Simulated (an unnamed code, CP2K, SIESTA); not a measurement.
## One structure in several programs: Ca₂H₃Br (P1, 6 atoms in the cell)

Band-structure calculation.

```xyz
6
Lattice="3.9029 0.0000 0.0000 -1.9515 3.3800 0.0000 0.0000 0.0000 6.8535" Properties=species:S:1:pos:R:3 pbc="T T T"
Ca     1.9801     1.1440     1.2659
Ca     0.0172     2.2673     5.5847
H      1.9177     1.1015     5.8329
H     -0.0211     2.2517     1.0281
H      0.0008    -0.0032    -0.0156
Br     0.0083    -0.0013     3.4379
```

Shared settings, as the unnamed code writes them: kpoints.mp_grid.grid = 6 6 3; scf.occupations.method = fermi_dirac; scf.occupations.width = 0.01 eV. Potentials and cutoffs stand in the table.

| code | model | gap along the path (eV) | smallest direct gap (eV) | cutoff |
|---|---|---|---|---|
| unnamed code | PBEsol, PAW files made with PBE | 1.40 | 1.73 | 420 eV |
| CP2K | PBEsol, GPW, DZVP-MOLOPT-SR-GTH basis, GTH-PBE potentials (GTH_POTENTIALS) | 0.52 | 0.98 | grid 500 Ry |
| SIESTA | GGA PBEsol, numerical atomic orbitals TZP, PseudoDojo PBEsol standard norm-conserving potentials (rewritten from UPF to PSML) | 1.98 | 2.36 | grid 350 Ry |

The spread over the programs that give each value: gap along the path within 1.46 eV; smallest direct gap within 1.38 eV.

CP2K and SIESTA use small atom-centred bases, whose incompleteness enters pressures, forces and empty levels differently from a plane-wave cutoff.

The starting cell comes from a database of computed structures (which also holds hypothetical and non-ambient phases and stackings), without a prior relaxation at this level. Its atoms were displaced at random from the sites of space group no. 164.

Left out of this page: Quantum ESPRESSO (not drawn, or without a comparable value).

Keys are those of the unnamed code.
